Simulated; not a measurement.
The compound is TcF2 (1T sheet).

The cell holds 3 atoms: 1 Tc and 2 F. Its edges and angles: a = 2.835 Å, b = 2.835 Å, c = 28.981 Å, α = 90.0°, β = 90.0°, γ = 120.0°. Vacuum lies along c.

```xyz
3
Lattice="0.0000 2.0044 2.0044 2.0044 -2.0044 0.0000 16.7324 16.7324 -16.7324" Properties=species:S:1:pos:R:3
Tc    5.3667    5.3667   -5.3667
F     7.5277    5.5234   -5.5234
F     5.2099    5.2099   -3.2056
```

The structure was relaxed with PBE. The structure was generated from a model, not taken from a measurement. The runs that relaxed it are not among those shown. The program's search for lower electronic states was switched off, so nothing shows that the state found is the lowest. PAW set soft_2, made with PBE.

A constrained-RPA run (non-magnetic PBE; Tc d, bands v3 to c2, 6×6×1 mesh, medium accuracy) builds 5 functions on bands 5.3 eV wide, with 5.0 electrons in the window. The bare on-site interaction is 13.8 eV and the bare J 0.49 eV.

Estimate U, U′ and J.

On the Tc d shell, U = 5.44 eV (40 % of the bare value), U′ = 4.69 eV, J = 0.37 eV.

The parent state is non-magnetic and the interaction static (zero frequency); U depends on the window and the orbitals, so it belongs to this model alone.

The run (SCF and constrained RPA, PBE, TcF2, 3 atoms, k-mesh 9×9×1, cutoff 500 eV, screening k-mesh 6×6×1) took 82 s on 8 threads of Intel Xeon Platinum 8259CL at 2.50GHz (Skylake/Cascade Lake), shared host.

[Paths, hosts, dates, memory and timing lines, banners, echoed tables and standing remarks are left out of the program output.]

[Logs are printed without paths, hosts, clocks, repeated set-up lines and the standing remarks that a program may print on its own settings, such as how far it seeks lower states.]

[Runs of the session that timed out or met a known fault of the program may be left out.]

[Hosts, paths, dates, database ids (printed as entryN), source tags and the programs' standing remarks are cut or masked in the printed files.]
